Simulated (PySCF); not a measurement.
Gas-phase reaction: 2 CaCl → 2 Ca + Cl2

Energies from PySCF, thermal terms from the rigid-rotor harmonic-oscillator model, ideal gas at 1 bar. Table values come from the NASA 1993 polynomials. 6-31G* has spherical d functions here. Open shells (unrestricted): CaCl (multiplicity 2); the rest are closed-shell singlets. B3LYP is the form with VWN-RPA correlation. The table's entry may be an old estimate for CaCl (not checked at source).

HF/6-31G* gives ΔH°(298 K) = 596.3 kJ.

Q: What does B3LYP/6-31G* give, and where does the table lie?

A: B3LYP/6-31G*: 487.2 kJ. Table: 564.8 kJ.
